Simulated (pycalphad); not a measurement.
CALPHAD calculation (pycalphad, COST 507 light-alloy database (1999)), 1 atm. No gas phase is included, though pure Mg would boil below 1377 °C. The database dates from 1999; later assessments differ in places, in temperatures and in the compounds included. Kinetics are ignored, which matters at the lower temperatures.

**Question.** How does the equilibrium phase assembly of Mg-14.32Al-0.21Mn (at.%) change on cooling from 1377 °C to 97 °C?

**Answer.** 
| T (°C) | phases above | phases below |
|---|---|---|
| 681.2 | liquid | AL8MN5_D810 + liquid |
| 567.4 | AL8MN5_D810 + liquid | AL8MN5_D810 + hcp + liquid |
| 544.0 | AL8MN5_D810 + hcp + liquid | AL11MN4 + hcp + liquid |
| 436.3 | AL11MN4 + hcp + liquid | AL11MN4 + ALMG_GAMMA + hcp |
| 339.9 | AL11MN4 + ALMG_GAMMA + hcp | AL4MN + ALMG_GAMMA + hcp |
| 219.2 | AL4MN + ALMG_GAMMA + hcp | AL6MN + ALMG_GAMMA + hcp |
Changes were sought between steps of 40 K, so a narrower field can be missed.

Database names, with the compositions (at.%) that they take in these runs: AL8MN5_D810: Al 55-57 Mn 43-45; AL11MN4: Al 73 Mn 27; ALMG_GAMMA: Mg 59 Al 40; AL4MN: Al 80 Mn 20; AL6MN: Al 86 Mn 14.
